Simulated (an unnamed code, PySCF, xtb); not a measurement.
Isomers of C4H8: 1 is C=C(C)C, 2 is C(=C\C)/C; one conformer of each (the lowest of an xTB search), B3LYP-D3(BJ)/def2-TZVP minima.
Isomer 1 (charge 0, multiplicity 1):
| atom | x (Å) | y (Å) | z (Å) |
|---|---|---|---|
| C | 0.9348 | -1.1360 | -0.4810 |
| C | 0.1315 | -0.1598 | -0.0676 |
| C | -1.3636 | -0.2539 | -0.1746 |
| C | 0.6595 | 1.1096 | 0.5369 |
| H | 0.5420 | -2.0472 | -0.9152 |
| H | 2.0118 | -1.0564 | -0.3989 |
| H | -1.6791 | -1.1978 | -0.6181 |
| H | -1.8296 | -0.1630 | 0.8114 |
| H | -1.7611 | 0.5637 | -0.7838 |
| H | 0.2707 | 1.2475 | 1.5505 |
| H | 1.7481 | 1.1139 | 0.5828 |
| H | 0.3351 | 1.9795 | -0.0424 |
Isomer 2 (charge 0, multiplicity 1, Z-matrix in Å and degrees):
```
C
C 1 1.3282
H 2 1.0882 1 118.55
H 1 1.0882 2 118.55 3 180.00
C 1 1.4963 4 116.22 2 179.99
H 5 1.0911 1 111.39 4 -179.99
H 5 1.0941 6 108.10 1 122.47
H 5 1.0941 6 108.10 7 115.06
C 2 1.4963 3 116.22 1 180.00
H 9 1.0911 2 111.39 3 180.00
H 9 1.0941 10 108.10 2 122.47
H 9 1.0941 10 108.10 11 115.06
```

No zero-point or thermal terms.

Correlated levels freeze the cores.

Run with the unnamed code; PySCF for the dispersion terms; xtb for the GFN methods.

```tsv
level	electronic energy of isomer 2 less that of isomer 1 (kcal/mol)
GFN2-xTB	0.76
HF/cc-pVTZ	0.47
SVWN5/def2-TZVPP	1.00
PBE0/def2-TZVPP	___
CAM-B3LYP-D3(BJ)/def2-TZVPP	0.91
B2PLYP-D3(BJ)/def2-TZVPP	1.04
MP2/cc-pVDZ	1.07
CCSD/cc-pVDZ	0.78
CCSD(T)/cc-pVDZ	0.89
```

### Question
Some entries are withheld; supply them.

### Answer

- PBE0/def2-TZVPP, electronic energy of isomer 2 less that of isomer 1 (kcal/mol): 0.51
